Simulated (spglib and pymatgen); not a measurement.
Space group Pnma (No. 62); a = 5.7345 Å, b = 3.4472 Å, c = 6.4360 Å, α = 90.00°, β = 90.00°, γ = 90.00°

```
atom  site  symmetry       x       y       z
----  ----  --------  ------  ------  ------
Co      4c       .m.  0.4629  0.2500  0.1683
Co      4c       .m.  0.1407  0.7500  0.0650
P       4c       .m.  0.2404  0.2500  0.8779
```

In the conventional cell, repeated periodically, the Co atom at (0.4629, 0.2500, 0.1683) of the first cell is removed; no atom relaxes.

What space group results, and how do the sites split?

Monoclinic, point group m (order 2, from 8), Pearson symbol mP11. (No energy is implied.) Sites in one of the equivalent settings:

Space group Pm (No. 6); a = 5.7345 Å, b = 3.4472 Å, c = 6.4360 Å, α = β = γ = 90.00°

```json
[
 {"atom": "Co", "site": "1b", "symmetry": "m", "x": "0.0371", "y": "0.5000", "z": "0.6683"},
 {"atom": "Co", "site": "1a", "symmetry": "m", "x": "0.9629", "y": "0.0000", "z": "0.3317"},
 {"atom": "Co", "site": "1b", "symmetry": "m", "x": "0.5371", "y": "0.5000", "z": "0.8317"},
 {"atom": "Co", "site": "1a", "symmetry": "m", "x": "0.3593", "y": "0.0000", "z": "0.5650"},
 {"atom": "Co", "site": "1b", "symmetry": "m", "x": "0.6407", "y": "0.5000", "z": "0.4350"},
 {"atom": "Co", "site": "1b", "symmetry": "m", "x": "0.1407", "y": "0.5000", "z": "0.0650"},
 {"atom": "Co", "site": "1a", "symmetry": "m", "x": "0.8593", "y": "0.0000", "z": "0.9350"},
 {"atom": "P", "site": "1a", "symmetry": "m", "x": "0.7404", "y": "0.0000", "z": "0.6221"},
 {"atom": "P", "site": "1b", "symmetry": "m", "x": "0.2596", "y": "0.5000", "z": "0.3779"},
 {"atom": "P", "site": "1b", "symmetry": "m", "x": "0.7596", "y": "0.5000", "z": "0.1221"},
 {"atom": "P", "site": "1a", "symmetry": "m", "x": "0.2404", "y": "0.0000", "z": "0.8779"}
]
```

The structure is the DFT-relaxed one (GGA, GGA+U or r2SCAN) of Materials Project entry mp-22204. By spglib and pymatgen, symprec 0.01 Å.
